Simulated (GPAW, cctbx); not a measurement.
## By hand: from a DFT structure factor to an extinction distance in MnZn3

MnZn3, Pm-3m (no. 221), a = 3.8031 Å, b = 3.8031 Å, c = 3.8031 Å, α = 90.00°, β = 90.00°, γ = 90.00°.

```
atom  mult.  x    y    z
 Zn1      3  0  1/2  1/2
 Mn1      1  0    0    0
```

The structure was built from the Cu3Au structure type, with a starting volume within about 10 % of a database entry's, and then relaxed; it need not be the stable form.

A DFT run (GPAW, PBE, 450 eV, 6×6×6 k-points, Fermi–Dirac width 0.1 eV, spin-polarised) gives the static X-ray structure factor of 111 as 87.190 e for the conventional cell; superposed free atoms give 87.508 e. **Problem.** Find the Fourier component V of the crystal potential and the two-beam extinction distance at 80 kV in both cases, then the holographic phase shift per nanometre.

## 1. Geometry

The cell volume is Ω = 55.00 Å³ and d(111) = 2.1957 Å, so g = 1/d = 0.4554 Å⁻¹.

## 2. The nuclei

Electrons feel nuclei as well as electrons, so the nuclear charges are summed with the same phases.

Phase sums Σ exp(2πi h·x), turned so that the total is real and positive: Zn +3.000, Mn +1.000. Then F_Z = 30 × (+3.000) + 25 × (+1.000) = 115.00 e. The electron term has the same sign for this reflection.

## 3. Mott–Bethe

Poisson's equation, term by term, gives V = (e/4πε₀)(F_Z − F)/(πΩg²), with e/4πε₀ = 14.3996 V Å.

The prefactor is 14.3996 × 2.1957²/(π × 55.00) = 0.40174 V per electron. Free atoms: (115.00 − 87.508) × 0.40174 = 11.045 V. Crystal: (115.00 − 87.190) × 0.40174 = 11.172 V. F changes by -0.36 % and V by +1.2 %: the same 0.32 e is measured against F_Z − F = 27.5 e in place of F = 87.5 e.

## 4. Extinction distance

In the two-beam case ξ = 1/(λU) with U = 2γm₀eV/h², that is ξ = 150.41 V Å²/(γλV).

At 80 kV, λ = 0.04176 Å and γ = 1.1566. Free atoms: ξ = 282 Å. Crystal: ξ = 279 Å. The thickness fringes go as sin²(πt/ξ), so the two patterns slip by a quarter of a period when t|1/ξ₁ − 1/ξ₀| = 1/4, at t ≈ 609 nm. Thermal motion, absorption and many-beam coupling, left out here, change a real pattern.

## 5. Phase shift

A slab run (normal [001], unrelaxed) gives a mean inner potential of 19.90 V; free atoms give 21.43 V. The phase shift is φ = C_E V₀ t, with C_E = (2π/λE)(E + m₀c²)/(E + 2m₀c²).

C_E = 10.087 × 10⁻³ rad/(V nm). The shift is 0.2007 rad/nm in the crystal and 0.2161 rad/nm for free atoms. A sample 50 nm thick gives φ = 10.04 rad; read with the free-atom value it would seem 46.4 nm thick.

## 6. Answer

V(111) is 11.17 V against 11.04 V, and ξ is 279 against 282 Å. The phase shift is 0.201 rad/nm, and free atoms would misjudge a thickness by -7 %. Limits: static atoms, two beams; a ferromagnetic start is the only order tried, and the real ground state may be antiferromagnetic or insulating.

Measured cost of this study's runs, whether or not they are used above (MnZn3), on shared hosts:

| program | run | level | atoms | k-mesh | cutoff | hardware | wall time |
| --- | --- | --- | --- | --- | --- | --- | --- |
| GPAW | relaxation | PBE, spin-polarised | 4 | 5×5×5 | 570 eV | 4 MPI ranks of Arm Neoverse N1 | 49 s |
| GPAW | SCF and density | PBE, spin-polarised | 4 | 6×6×6 | 450 eV | 4 MPI ranks of Arm Neoverse N1 | 25 s |
| cctbx | structure factors | – | – | – | – | 1 thread of Arm Neoverse N1 | 0.43 s |
| GPAW | slab of the crystal | PBE, spin-polarised | – | 5×5×1 | 450 eV | 4 MPI ranks of Arm Neoverse N1 | 5.9 min |

Each time is that of one step. Some steps read the files of earlier runs, which need not all be listed here.

[Outputs are excerpts: Python notices, other lines and further rows are left out; steps that failed or that the build refused (PBEsol, TPSS) are not shown.]

[Logs are printed without paths, hosts, clocks, repeated set-up lines and the standing remarks that a program may print on its own settings, such as how far it seeks lower states.]
